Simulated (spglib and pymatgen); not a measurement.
**Ho$_{2}$Nb$_{3}$Ge$_{4}$: one structure**

Data:

```cif
data_Ge16Ho8Nb12
_chemical_formula_sum 'Ho8 Nb12 Ge16'
_space_group_name_H-M_alt 'P 1'
_space_group_IT_number 1
_cell_length_a 6.97562
_cell_length_b 13.51697
_cell_length_c 7.16150
_cell_angle_alpha 90.000
_cell_angle_beta 90.000
_cell_angle_gamma 90.000
loop_
_space_group_symop_operation_xyz
  'x, y, z'
loop_
_atom_site_label
_atom_site_type_symbol
_atom_site_fract_x
_atom_site_fract_y
_atom_site_fract_z
_atom_site_occupancy
Ho1 Ho 0.49720 0.90455 0.32527 1
Ho2 Ho 0.50280 0.09545 0.67473 1
Ho3 Ho 0.00280 0.09545 0.82527 1
Ho4 Ho 0.99720 0.90455 0.17473 1
Ho5 Ho 0.99720 0.59545 0.17473 1
Ho6 Ho 0.00280 0.40455 0.82527 1
Ho7 Ho 0.50280 0.40455 0.67473 1
Ho8 Ho 0.49720 0.59545 0.32527 1
Nb1 Nb 0.66468 0.25000 0.01272 1
Nb2 Nb 0.33532 0.75000 0.98728 1
Nb3 Nb 0.83532 0.75000 0.51272 1
Nb4 Nb 0.16468 0.25000 0.48728 1
Nb5 Nb 0.84053 0.37348 0.32790 1
Nb6 Nb 0.15947 0.62652 0.67210 1
Nb7 Nb 0.65947 0.62652 0.82790 1
Nb8 Nb 0.34053 0.37348 0.17210 1
Nb9 Nb 0.34053 0.12652 0.17210 1
Nb10 Nb 0.65947 0.87348 0.82790 1
Nb11 Nb 0.15947 0.87348 0.67210 1
Nb12 Nb 0.84053 0.12652 0.32790 1
Ge1 Ge 0.80452 0.25000 0.63737 1
Ge2 Ge 0.19548 0.75000 0.36263 1
Ge3 Ge 0.69548 0.75000 0.13737 1
Ge4 Ge 0.30452 0.25000 0.86263 1
Ge5 Ge 0.54035 0.25000 0.38036 1
Ge6 Ge 0.45965 0.75000 0.61964 1
Ge7 Ge 0.95965 0.75000 0.88036 1
Ge8 Ge 0.04035 0.25000 0.11964 1
Ge9 Ge 0.67501 0.45888 0.03802 1
Ge10 Ge 0.32499 0.54112 0.96198 1
Ge11 Ge 0.82499 0.54112 0.53802 1
Ge12 Ge 0.17501 0.45888 0.46198 1
Ge13 Ge 0.17501 0.04112 0.46198 1
Ge14 Ge 0.82499 0.95888 0.53802 1
Ge15 Ge 0.32499 0.95888 0.96198 1
Ge16 Ge 0.67501 0.04112 0.03802 1
```

Problem. Determine the space group and list the independent atoms.

Solution. Orthorhombic, point group mmm, Pearson symbol oP36; the primitive cell holds 36 atoms. Sites, in one of the equivalent choices of origin:

Space group Pnma (No. 62); a = 6.976 Å, b = 13.517 Å, c = 7.161 Å, α = β = γ = 90.00°

```json
[
 {"atom": "Ho", "site": "8d", "symmetry": "1", "x": "0.0028", "y": "0.0955", "z": "0.8253"},
 {"atom": "Nb", "site": "4c", "symmetry": ".m.", "x": "0.1647", "y": "0.2500", "z": "0.4873"},
 {"atom": "Nb", "site": "8d", "symmetry": "1", "x": "0.3405", "y": "0.1265", "z": "0.1721"},
 {"atom": "Ge", "site": "4c", "symmetry": ".m.", "x": "0.1955", "y": "0.7500", "z": "0.3626"},
 {"atom": "Ge", "site": "4c", "symmetry": ".m.", "x": "0.0404", "y": "0.2500", "z": "0.1196"},
 {"atom": "Ge", "site": "8d", "symmetry": "1", "x": "0.1750", "y": "0.0411", "z": "0.4620"}
]
```

Structure: Materials Project mp-1202575, relaxed with DFT. Analysis: spglib and pymatgen, 0.01 Å.
